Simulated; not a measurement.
**Random alloy of the MnP-type NiSi-NiGe line, x = 0.875 (64 atoms): geometry optimisation**

Wanted: the relaxed structure of random alloy of the MnP-type NiSi-NiGe line, x = 0.875 (64 atoms) and its electronic structure.

Calculated with an electronic-structure code; Kohn-Sham DFT, PBE, PAW (set soft_2), plane waves.

**1. The starting structure**

The cell holds 64 atoms: 32 Ni, 28 Ge and 4 Si. Cell: a = 10.783 Å, b = 6.893 Å, c = 11.645 Å, α = 90.0°, β = 90.0°, γ = 90.0°. It derives from SiNi (MnP-type NiSi-NiGe) and NiGe, repeated 2×2×2. MnP-type NiSi-NiGe: 64 atoms, 28 of 32 Si sites given to Ge at random, cell and internal coordinates interpolated linearly between the end members (Vegard's rule); not relaxed, displaced by a Gaussian of 0.02 Å. Lattice constants are starting values near those of PBE.

Before any run, some limits are plain. The host structure and its lattice constant were typed by rule, without a check against the phase diagram. The main run has no spin polarisation, so moments on Ni can't form in it, and no Hubbard term.

**2. Single point at the start**

The forces at the start show how far the geometry lies from a minimum of this functional.

File input.yaml:

```yaml
crystal:
  lattice:
    - [10.7825, 0.0, 0.0]
    - [0.0, 6.8925, 0.0]
    - [0.0, 0.0, 11.645]
  atoms:
    - { symbol: Ni, position: [0.00691, 0.12322, 0.09284] }
    - { symbol: Ni, position: [0.24411, 0.37751, 0.3398] }
    - { symbol: Ni, position: [0.49934, 0.37279, 0.4068] }
    - { symbol: Ni, position: [0.25344, 0.12924, 0.15271] }
    - { symbol: Ge, position: [0.0889, 0.12389, 0.29525] }
    - { symbol: Si, position: [0.15846, 0.3745, 0.04179] }
    - { symbol: Si, position: [0.41058, 0.37669, 0.20481] }
    - { symbol: Ge, position: [0.34162, 0.12762, 0.45756] }
    - { symbol: Ni, position: [0.00557, 0.12302, 0.59354] }
    - { symbol: Ni, position: [0.24436, 0.37422, 0.84466] }
    - { symbol: Ni, position: [0.49482, 0.37385, 0.90507] }
    - { symbol: Ni, position: [0.25233, 0.12305, 0.65623] }
    - { symbol: Ge, position: [0.08743, 0.12568, 0.79615] }
    - { symbol: Ge, position: [0.16188, 0.37444, 0.54178] }
    - { symbol: Ge, position: [0.40911, 0.37991, 0.70679] }
    - { symbol: Ge, position: [0.33832, 0.12555, 0.96031] }
    - { symbol: Ni, position: [0.00412, 0.62679, 0.09427] }
    - { symbol: Ni, position: [0.24545, 0.87168, 0.34315] }
    - { symbol: Ni, position: [0.49571, 0.8767, 0.40769] }
    - { symbol: Ni, position: [0.25563, 0.62583, 0.15777] }
    - { symbol: Ge, position: [0.0881, 0.62864, 0.29418] }
    - { symbol: Ge, position: [0.15995, 0.87642, 0.04317] }
    - { symbol: Ge, position: [0.4126, 0.87941, 0.21045] }
    - { symbol: Ge, position: [0.33691, 0.62081, 0.45583] }
    - { symbol: Ni, position: [0.0042, 0.62754, 0.59429] }
    - { symbol: Ni, position: [0.24235, 0.87411, 0.84517] }
    - { symbol: Ni, position: [0.49653, 0.87721, 0.90587] }
    - { symbol: Ni, position: [0.25353, 0.62554, 0.65695] }
    - { symbol: Ge, position: [0.08987, 0.62535, 0.79215] }
    - { symbol: Ge, position: [0.1612, 0.87535, 0.54524] }
    - { symbol: Ge, position: [0.41272, 0.87554, 0.70606] }
    - { symbol: Ge, position: [0.33832, 0.62623, 0.95683] }
    - { symbol: Ni, position: [0.50326, 0.12513, 0.09269] }
    - { symbol: Ni, position: [0.74739, 0.3737, 0.34585] }
    - { symbol: Ni, position: [0.99685, 0.37672, 0.40437] }
    - { symbol: Ni, position: [0.75421, 0.12715, 0.15461] }
    - { symbol: Si, position: [0.58901, 0.12509, 0.29094] }
    - { symbol: Ge, position: [0.66108, 0.37746, 0.04182] }
    - { symbol: Ge, position: [0.91115, 0.37119, 0.20663] }
    - { symbol: Ge, position: [0.8365, 0.12825, 0.4574] }
    - { symbol: Ni, position: [0.50385, 0.12275, 0.59594] }
    - { symbol: Ni, position: [0.74975, 0.36961, 0.84587] }
    - { symbol: Ni, position: [0.99912, 0.37598, 0.90419] }
    - { symbol: Ni, position: [0.7555, 0.12448, 0.65521] }
    - { symbol: Si, position: [0.58722, 0.1266, 0.79466] }
    - { symbol: Ge, position: [0.65934, 0.37651, 0.54133] }
    - { symbol: Ge, position: [0.91199, 0.37514, 0.70638] }
    - { symbol: Ge, position: [0.83931, 0.12752, 0.95799] }
    - { symbol: Ni, position: [0.50488, 0.6254, 0.09388] }
    - { symbol: Ni, position: [0.74725, 0.87567, 0.34492] }
    - { symbol: Ni, position: [0.99552, 0.86793, 0.40803] }
    - { symbol: Ni, position: [0.75796, 0.62628, 0.15608] }
    - { symbol: Ge, position: [0.58925, 0.62465, 0.29333] }
    - { symbol: Ge, position: [0.65842, 0.8735, 0.04159] }
    - { symbol: Ge, position: [0.91096, 0.87414, 0.20755] }
    - { symbol: Ge, position: [0.83918, 0.62786, 0.45707] }
    - { symbol: Ni, position: [0.50796, 0.6195, 0.59264] }
    - { symbol: Ni, position: [0.74777, 0.88234, 0.84332] }
    - { symbol: Ni, position: [0.99618, 0.87434, 0.90854] }
    - { symbol: Ni, position: [0.75337, 0.62697, 0.6557] }
    - { symbol: Ge, position: [0.58714, 0.62591, 0.79416] }
    - { symbol: Ge, position: [0.6629, 0.87468, 0.54224] }
    - { symbol: Ge, position: [0.91154, 0.8757, 0.70718] }
    - { symbol: Ge, position: [0.83936, 0.62837, 0.95733] }
kpoints:
  mp_grid: { grid: [2, 3, 2] }
hamiltonian:
  xc: pbe
scf:
  occupations: { method: fermi_dirac, width: 0.1 }
output:
  forces: true
```

Launch:

```bash
dft run input.yaml --threads 6 --pin off --max-ram 102400MiB --backend cuda --events-out ev --progress --plain --runs-dir out
```

Numbers of over 12 decimals in the logs are rounded to 6 here.

The log of the run:

```text
Engine: dft, x86_64-unknown-linux-gnu
Pseudopotentials: kind: paw
Pseudopotential: Ni, paw, valence charge 18, recommended cutoff 420 eV (normal), Ni.paw
Pseudopotential: Ge, paw, valence charge 14, recommended cutoff 420 eV (normal), Ge.paw
Pseudopotential: Si, paw, valence charge 4, recommended cutoff 420 eV (normal), Si.paw
[... 5 lines on functional and potentials left out ...]
concurrent solve slots: 4 of 6 are kept, ahead of what memory takes: no pass of the eigensolver takes more rounds on 4
device memory: the entry about to start is reckoned to put 17.8 GiB on a device that reports 68.0 GiB free
GPU FFT provider: cuFFT
GPU libraries: cuBLAS 13.8.2, cuFFT 12.4.0, cuSOLVER 12.3.4
Crystal: 64 atoms, lattice volume = 865.438 Å³
Basis set: ecut = 420 eV, 16937 PW (Γ), exchange–correlation on 150×96×160 points (8 copies of the dense FFT grid, shifted against one another)
Bands: 556, of which v1, the nominal top of the filled ones, is band 492 counted from 1 (491 counted from 0)
Symmetry: 1 space group operations
Space group: P1 (ITA 1), of the structure as read, at distance tolerance 9.5e-5 Å
k-points: 8 of 12 (time reversal used)
[... 7 lines on functional and potentials left out ...]
Initial density: superposition of atomic densities (neutral atoms: chi_scale 0, normalization atom), corrected by the library's trained network
Initial wavefunctions: pseudopotential atomic-orbital guess
GPU buffer pool allocated for 288000 grid points (all kernels)
GPU transforms: local potential and band sums: pruned to the plane-wave sphere, on 75×45×80
Functional: x = pbe(κ = 0.804, μ = 0.219515), c = pbe(β = 0.066725)
SCF iter   1: F=—  HF=-309694.194444 eV  |F-HF|=—  |Δ(HF+E_count)|=         —  Δρ=3.51e-3  dr2=4.75e-2  ethr=1.77e-3  ⟨swp⟩=5.0  Hψ=14947  notcnv=0  defer=108
preconditioner: auto → Kerker (q_TF=auto, 2.787 Å⁻¹)  [metal: Δε(μ)=0.011 eV  Ē_g=14.302 eV  σ=0.100 eV  W_gap=0.03  n_scr=308 (ndim 8)  ℏωp=34.1 eV  f_vac=0.000  D(μ)=15.55/eV (n_scr^D=74)]
SCF iter   2: F=—  HF=-309694.190817 eV  |F-HF|=—  |Δ(HF+E_count)|=   3.63e-3  Δρ=1.68e-3  dr2=1.59e-2  ethr=4.83e-6  ⟨swp⟩=2.0  Hψ=7917  notcnv=0  defer=110
SCF iter   3: F=—  HF=-309694.196473 eV  |F-HF|=—  |Δ(HF+E_count)|=   5.66e-3  Δρ=3.93e-4  dr2=2.79e-3  ethr=1.61e-6  ⟨swp⟩=2.5  Hψ=5988  notcnv=0  defer=110
SCF iter   4: F=—  HF=-309694.201352 eV  |F-HF|=—  |Δ(HF+E_count)|=   4.88e-3  Δρ=1.46e-4  dr2=4.46e-4  ethr=2.83e-7  ⟨swp⟩=2.5  Hψ=6075  notcnv=0  defer=110
SCF iter   5: F=—  HF=-309694.191008 eV  |F-HF|=—  |Δ(HF+E_count)|=   1.03e-2  Δρ=5.73e-5  dr2=8.87e-5  ethr=4.53e-8  ⟨swp⟩=2.2  Hψ=6767  notcnv=0  defer=110
SCF iter   6: F=—  HF=-309694.197752 eV  |F-HF|=—  |Δ(HF+E_count)|=   6.74e-3  Δρ=3.41e-5  dr2=2.00e-5  ethr=9.02e-9  ⟨swp⟩=2.0  Hψ=6870  notcnv=0  defer=110
SCF iter   7: F=—  HF=-309694.197751 eV  |F-HF|=—  |Δ(HF+E_count)|=   1.07e-6  Δρ=1.01e-5  dr2=2.88e-6  ethr=2.03e-9  ⟨swp⟩=2.0  Hψ=5373  notcnv=0  defer=110
SCF iter   8: F=—  HF=-309694.197750 eV  |F-HF|=—  |Δ(HF+E_count)|=   4.08e-7  Δρ=6.15e-6  dr2=3.61e-7  ethr=2.93e-10  ⟨swp⟩=2.0  Hψ=7172  notcnv=0  defer=110
SCF iter   9: F=—  HF=-309694.197750 eV  |F-HF|=—  |Δ(HF+E_count)|=   1.01e-7  Δρ=2.16e-6  dr2=1.36e-7  ethr=1.02e-11  ⟨swp⟩=4.0  Hψ=14175  notcnv=0
SCF iter  10: F=-309694.197750 eV  HF=-309694.197750 eV  |F-HF|=1.66e-8  |Δ(HF+E_count)|=   1.31e-8  Δρ=1.32e-6  dr2=1.65e-8  ethr=1.02e-11  ⟨swp⟩=3.0  Hψ=12361  notcnv=0
SCF 1 converged in 10 iterations: F = -309694.197750 eV  dr2 = 1.65e-8
  greatest PAW one-centre occupation: 1.001 electrons in one spin orbital (limit 2), on the Ni atom at site 27 (counted from 0), in its partial waves of l = 1
SCF converged after 10 iterations
Free energy (F): -309694.197750 eV
Harris-Foulkes:  -309694.197750 eV  (|F-HF|=1.66e-8)
Internal energy: -309693.642114 eV  (E = F + TS)
E sigma→0 (E₀):  -309693.919932 eV
Entropy (-TS):   -0.555636 eV (-8.682 meV/atom)
Fermi energy:    14.993439 eV
--- Per-component energies (eV) ---
  E_band       = -12645.918328
  E_kinetic    = 12406.597033
  E_local      = -186094.068992  (includes V_loc(G=0)·N_el)
  E_nonlocal   = 32224.459834
  E_hartree    = 80044.739143
  E_xc         = -5077.820624
  E_vxc        = -5534.572753  (∫ρ·V_xc dr)
  E_paw        = -110843.989939  (= ΣΔE_a)
  E_vpaw       = -25737.830996  (= ΣTr[D̂ρ^β])
  E_aug_tail   = 0.026309  (compensation charges beyond the density's cutoff)
  E_ewald      = -132353.584879
  E_smearing   = -0.555636  (= −TS)
  E_closure    = -0.000000  (closes the sum)
  Σ components = -309694.197750   (vs F -309694.197750, Δ=0.00e0)
--- Forces (eV/Å), atoms counted from 1 ---
  atom   1  Ni    -0.05798327     0.30516586    -0.12482705
  atom   2  Ni     0.52051565    -0.20606345    -0.26033372
  atom   3  Ni    -0.23903267    -0.26361413    -0.65817721
  atom   4  Ni    -0.07100924     0.45497046     0.44975099
  atom   5  Ge     0.59427207    -0.09700197    -0.16425991
  atom   6  Si    -0.25841824     0.22620862     0.06283494
  atom   7  Si    -0.34737104    -0.16093478     0.26324826
  atom   8  Ge     0.25893726    -0.09929075    -0.19712765
  atom   9  Ni    -0.17951718     0.12009636    -0.17993232
  atom  10  Ni     0.03609440     0.00916337     0.15825351
  atom  11  Ni     0.27574172    -0.23818755     0.07786277
  atom  12  Ni     0.07733017     0.14858237     0.27448137
  atom  13  Ge     0.71400343    -0.16042249    -0.31185450
  atom  14  Ge    -0.64052990    -0.01229379     0.03068338
[...]
atom  63  Ge    -0.53898405    -0.00478095     0.06580640
  atom  64  Ge     0.49095421    -0.09479864    -0.12132148
  max |Σ_I F_I| component: 5.92e-6 eV/Å
```

The job ended after 7.7 s (1 × NVIDIA H100 80GB HBM3 with 6 threads of AMD EPYC 7R13 (Zen 3), shared host; peak memory 1.4 GiB).

In the SCF lines HF is the Harris–Foulkes energy and dr2 the Hartree energy of the density residual, in eV; the loop may stop once dr2 is under the threshold and the program's other checks hold. Hψ counts applications of the Hamiltonian.

That memory is the host's; the program planned up to 17.8 GiB on the GPU.

Read from the output:

* free energy: -309694.1978 eV
* free energy per atom: -4838.9718 eV/atom
* SCF cycles: 10
* r.m.s. force component: 0.3184 eV/Å
* longest force: 0.9349 eV/Å
* Fermi energy: 14.99 eV

The r.m.s. force component of 0.32 eV/Å sets the starting point.

Length of the force by element:

```tsv
element	coordination	atoms	mean length of the force (eV/Å)	spread	least	most
Ge	all	28	0.587	0.161	0.279	0.935
Ni	all	32	0.463	0.190	0.0967	0.804
Si	all	4	0.494	0.146	0.349	0.736
```

**3. Cell and atoms relaxed**

The cell is relaxed with the atoms, since the starting lattice needn't suit this functional.

Edit input.yaml of step 2 so:

```diff
@@ -15 +15,5 @@
   forces: true
+relax:
+  f_tol: 0.04
+  max_steps: 150
+  cell: {}
```

The log of the run:

```text
[...]
GPU FFT provider: cuFFT
GPU libraries: cuBLAS 13.8.2, cuFFT 12.4.0, cuSOLVER 12.3.4
Crystal: 64 atoms, lattice volume = 865.438 Å³
Basis set: ecut = 420 eV, 16937 PW (Γ), exchange–correlation on 150×96×160 points (8 copies of the dense FFT grid, shifted against one another)
Bands: 591, of which v1, the nominal top of the filled ones, is band 492 counted from 1 (491 counted from 0)
Symmetry: 1 space group operations
[...]
k-points: 8 of 12 (time reversal used)
[...]
GPU buffer pool allocated for 288000 grid points (all kernels)
[...]
SCF iter   1: F=—  HF=-309694.194688 eV  |F-HF|=—  |Δ(HF+E_count)|=         —  Δρ=3.51e-3  dr2=4.75e-2  ethr=1.77e-3  ⟨swp⟩=5.0  Hψ=15636  notcnv=0  defer=243
[...]
SCF iter  10: F=-309694.197750 eV  HF=-309694.197750 eV  |F-HF|=1.97e-8  |Δ(HF+E_count)|=   9.60e-9  Δρ=1.44e-6  dr2=1.72e-8  ethr=1.02e-11  ⟨swp⟩=3.0  Hψ=12646  notcnv=0
SCF 1 converged in 10 iterations: F = -309694.197750 eV  dr2 = 1.72e-8
[...]
relax step   1: F+E_penalty+E_count = -309694.19775028 eV  Δ(F+E_penalty+E_count) = +0.000e0 eV  max|allowed force component| = 9.059e-1 eV/Å  Δτ_max = 0.0000 Å  P = -0.228 GPa  Ω = 865.438 Å³  (10 SCF iters, dr2 threshold 1.00e-7 eV, accepted)
[...]
relax step   2: F+E_penalty+E_count = -309694.92107082 eV  Δ(F+E_penalty+E_count) = -7.233e-1 eV  max|allowed force component| = 4.762e-1 eV/Å  Δτ_max = 0.0648 Å  P = -0.434 GPa  Ω = 867.398 Å³  energy of the carried Pulay correction = -6.597e-4 eV  (8 SCF iters, dr2 threshold 6.40e-6 eV, accepted)
[...]
relax step   3: F+E_penalty+E_count = -309695.21399559 eV  Δ(F+E_penalty+E_count) = -2.929e-1 eV  max|allowed force component| = 2.656e-1 eV/Å  Δτ_max = 0.1301 Å  P = +0.182 GPa  Ω = 865.469 Å³  energy of the carried Pulay correction = -1.054e-5 eV  (8 SCF iters, dr2 threshold 6.40e-6 eV, accepted)
[...]
relax step   4: F+E_penalty+E_count = -309695.24730980 eV  Δ(F+E_penalty+E_count) = -3.331e-2 eV  max|allowed force component| = 2.566e-2 eV/Å  Δτ_max = 0.0585 Å  P = +0.078 GPa  Ω = 866.226 Å³  energy of the carried Pulay correction = -2.654e-4 eV  (7 SCF iters, dr2 threshold 4.41e-6 eV, accepted)
[...]
relax step   5: F+E_penalty+E_count = -309695.24826101 eV  Δ(F+E_penalty+E_count) = -9.512e-4 eV  max|allowed force component| = 6.065e-3 eV/Å  Δτ_max = 0.0063 Å  P = -0.024 GPa  Ω = 866.811 Å³  energy of the carried Pulay correction = -4.624e-4 eV  (8 SCF iters, dr2 threshold 5.00e-8 eV, accepted)
[...]
relax step   6: F+E_penalty+E_count = -309695.24883804 eV  Δ(F+E_penalty+E_count) = -5.770e-4 eV  max|allowed force component| = 6.101e-3 eV/Å  Δτ_max = 0.0000 Å  P = -0.025 GPa  Ω = 866.811 Å³  stress off target by 4.31e-2 GPa  SCF on the basis re-selected at this cell (its energy is not comparable with the rows above)  (6 SCF iters)
basis re-selected at this cell: Δ(F+E_penalty+E_count) = -5.770e-4 eV, ΔP = -0.001 GPa vs the last step (what re-selecting the basis moved, of the pressure what is left beyond the Pulay correction that the steps carried, after the strain that the cell walked since its last selection, [...]
SCF converged after 6 iterations
Free energy (F): -309695.248838 eV
[...]
Internal energy: -309694.714140 eV  (E = F + TS)
E sigma→0 (E₀):  -309694.981489 eV
Entropy (-TS):   -0.534698 eV (-8.355 meV/atom)
Fermi energy:    15.002631 eV
[...]
--- Forces (eV/Å), atoms counted from 1 ---
  atom   1  Ni    -0.00039368    -0.00132006     0.00406328
  atom   2  Ni     0.00297822     0.00042956     0.00556725
  atom   3  Ni    -0.00142537    -0.00055569     0.00061716
  atom   4  Ni    -0.00090014    -0.00056266    -0.00024322
  atom   5  Ge    -0.00088729     0.00255634    -0.00055875
  atom   6  Si     0.00252298     0.00065186     0.00210146
  atom   7  Si    -0.00610056     0.00117213    -0.00305792
  atom   8  Ge    -0.00158190    -0.00060317     0.00163698
  atom   9  Ni     0.00014616     0.00061363     0.00045432
  atom  10  Ni    -0.00004369     0.00021473     0.00096404
  atom  11  Ni     0.00045952    -0.00103382     0.00253284
  atom  12  Ni     0.00100039     0.00129389     0.00017749
  atom  13  Ge    -0.00139966     0.00019437    -0.00013438
  atom  14  Ge     0.00015590    -0.00131848    -0.00194593
[...]
atom  63  Ge     0.00048173     0.00174843    -0.00226185
  atom  64  Ge    -0.00215349    -0.00073791     0.00044718
  max |Σ_I F_I| component: 1.81e-6 eV/Å
--- Stress (GPa, compression-positive) ---
       -0.015561      -0.005238      -0.000533
       -0.005238      -0.041955      -0.001716
       -0.000533      -0.001716      -0.016365
  P = ⅓ Tr σ = -0.0246 GPa (-0.246 kbar)
--- Band table (eV; the first three rows and the last of 8) ---
[...]
--- Relaxed structure (5 steps of the walk, 5 accepted, 1 SCFs on fresh bases) ---
  F+E_penalty+E_count = -309695.24883804 eV   max|allowed force component| = 6.101e-3 eV/Å   (the final SCF, on the basis selected at the relaxed cell)
  cell:  # Å, volume = 866.8112 Å³
    - [10.835947, 0.000750318, 0.000170986]
    - [0.000479626, 6.824593, -0.000214797]
    - [0.000184663, -0.000362903, 11.721436]
  atoms:
    - { symbol: Ni, position: [0.0079616, 0.133256, 0.093833] }
    - { symbol: Ni, position: [0.252288, 0.376049, 0.342111] }
    - { symbol: Ni, position: [0.498343, 0.366047, 0.399821] }
    - { symbol: Ni, position: [0.253718, 0.143393, 0.153872] }
[...]
- { symbol: Ge, position: [0.843589, 0.625686, 0.956698] }
```

Elapsed: 24 s, on 1 × NVIDIA H100 80GB HBM3 with 6 threads; peak memory 1.5 GiB; 61 s of CPU time.

That memory is the host's; the program planned up to 18.2 GiB on the GPU.

The program notes that the band table was not solved further than the SCF left it.

Relaxation path:

```tsv
step	energy less that of the first step (eV)	largest force component (eV/Å)	pressure (GPa)	volume (Å³)
1	0.0000	0.9059	-0.23	865.44
2	-0.7233	0.4762	-0.43	867.40
3	-1.0162	0.2656	0.18	865.47
4	-1.0496	0.0257	0.08	866.23
5	-1.0505	0.0061	-0.02	866.81
6*	-1.0511	0.0061	-0.02	866.81
```

Relaxation steps marked * repeat the geometry before them on a plane-wave basis chosen anew for their cell, so energy and pressure can jump there.

```tsv
cell as run	before	after	change
a (Å)	10.783	10.836	+0.5 %
b (Å)	6.893	6.825	-1.0 %
c (Å)	11.645	11.721	+0.7 %
volume (Å³/atom)	13.52	13.54	+0.2 %
```

The atoms that moved most (Å, as changes of fractional coordinates times the final cell):

```tsv
atom	dx	dy	dz	length
Ni20	-0.008	-0.128	-0.046	0.136
Ge24	0.118	0.035	0.010	0.123
Ge23	-0.098	-0.019	-0.046	0.110
Ni33	-0.018	0.054	0.083	0.101
Ge21	0.085	-0.036	-0.035	0.099
Ni19	0.047	0.057	-0.066	0.099
Ni4	0.003	0.097	0.014	0.098
Ni3	-0.011	-0.046	-0.082	0.094
```

The relaxation changed the energy by -16.4 meV/atom, and atoms moved by 0.072 Å r.m.s., 0.14 Å at most.

**4. Local order after relaxation**

Density 7.71 g/cm³, 13.54 Å³ an atom.

Pair distribution functions g(r), in bins of 0.2 Å:

```tsv
r (Å)	total	Ni-Ni	Ni-Ge	Ni-Si	Ge-Ge	Ge-Si	Si-Si
2.20	0.13	0.00	0.00	2.08	0.00	0.00	0.00
2.40	4.51	0.00	8.93	9.49	0.00	0.00	0.00
2.60	0.81	0.00	1.86	0.00	0.00	0.00	0.00
2.80	2.00	5.34	0.00	0.00	2.71	2.33	5.80
3.00	0.04	0.16	0.00	0.00	0.00	0.00	0.00
3.20	0.13	0.32	0.00	0.00	0.25	0.00	0.00
3.40	2.08	1.16	0.00	0.00	7.02	7.88	3.67
3.60	0.35	0.38	0.55	0.00	0.07	0.00	0.00
3.80	0.35	0.04	0.25	0.77	0.76	0.61	0.00
4.00	0.96	1.30	0.94	0.84	0.63	1.00	0.00
4.20	2.08	1.56	3.35	3.58	0.00	0.00	0.00
4.40	1.30	5.07	0.06	0.00	0.00	0.00	0.00
4.60	0.31	0.16	0.51	0.50	0.00	0.28	0.00
4.80	1.06	0.00	0.77	0.46	2.78	3.00	0.00
5.00	1.13	0.00	2.25	2.40	0.00	0.00	0.00
5.20	0.31	0.00	0.60	0.80	0.00	0.00	0.00
5.40	1.21	0.78	1.70	1.28	0.72	0.84	0.00
5.60	0.94	0.63	0.87	0.94	1.41	1.18	2.77
5.80	1.69	1.23	1.13	1.40	3.16	3.08	5.08
6.00	0.72	0.65	0.53	0.44	1.23	1.22	0.00
6.20	0.56	0.95	0.08	0.14	1.10	1.28	0.00
6.40	1.15	2.32	0.63	0.53	1.03	1.20	0.00
6.60	1.23	1.38	1.73	1.99	0.00	0.00	0.00
6.80	1.82	2.85	1.55	1.33	1.44	1.07	3.70
7.00	0.61	0.27	0.63	0.73	0.91	0.75	1.76
7.20	0.58	0.21	1.02	0.98	0.00	0.17	0.81
7.40	0.93	0.74	1.11	1.09	0.81	0.62	0.80
7.60	0.94	0.06	1.07	1.03	1.57	1.44	3.01
```

(Continued in part 2 of 3.)

[Logs are printed without paths, hosts, clocks, repeated set-up lines and the standing remarks that a program may print on its own settings, such as how far it seeks lower states.]

[Hosts, paths, dates, database ids (printed as entryN), source tags and the programs' standing remarks are cut or masked in the printed files.]
